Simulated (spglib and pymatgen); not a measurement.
This cell was written in a non-standard basis with a shifted origin.

```yaml
crystal:
  lattice:
    - [0.00000, 3.69499, 0.00000]
    - [3.69499, 0.00000, 0.00000]
    - [1.84750, 1.84750, -5.98349]
  atoms:
    - { symbol: Al, position: [0.41542, 0.49242, 0.53092] }
    - { symbol: Ca, position: [0.05267, 0.12967, 0.25642] }
    - { symbol: Gd, position: [0.76760, 0.84460, 0.82656] }
    - { symbol: O, position: [0.90580, 0.48280, 0.55016] }
    - { symbol: O, position: [0.24264, 0.31964, 0.87648] }
    - { symbol: O, position: [0.57865, 0.65565, 0.20446] }
    - { symbol: O, position: [0.40580, 0.98280, 0.55016] }
```

Q: Find the space group, the conventional cell and the occupied Wyckoff positions.

A: Tetragonal, point group 4mm, Pearson symbol tI14; the primitive cell holds 7 atoms. Sites, in one of the equivalent choices of origin:

Space group I4mm (No. 107); a = b = 3.6950 Å, c = 11.9670 Å, α = β = γ = 90.00°

```json
[
 {"atom": "Ca", "site": "2a", "symmetry": "4mm", "x": "0.0000", "y": "0.0000", "z": "0.6429"},
 {"atom": "Gd", "site": "2a", "symmetry": "4mm", "x": "0.0000", "y": "0.0000", "z": "0.3578"},
 {"atom": "Al", "site": "2a", "symmetry": "4mm", "x": "0.0000", "y": "0.0000", "z": "0.0056"},
 {"atom": "O", "site": "2a", "symmetry": "4mm", "x": "0.0000", "y": "0.0000", "z": "0.8328"},
 {"atom": "O", "site": "2a", "symmetry": "4mm", "x": "0.0000", "y": "0.0000", "z": "0.1688"},
 {"atom": "O", "site": "4b", "symmetry": "2mm.", "x": "0.0000", "y": "0.5000", "z": "0.4960"}
]
```

Structure: Materials Project mp-1227092, relaxed with DFT. Worked out with spglib and pymatgen to 0.01 Å.
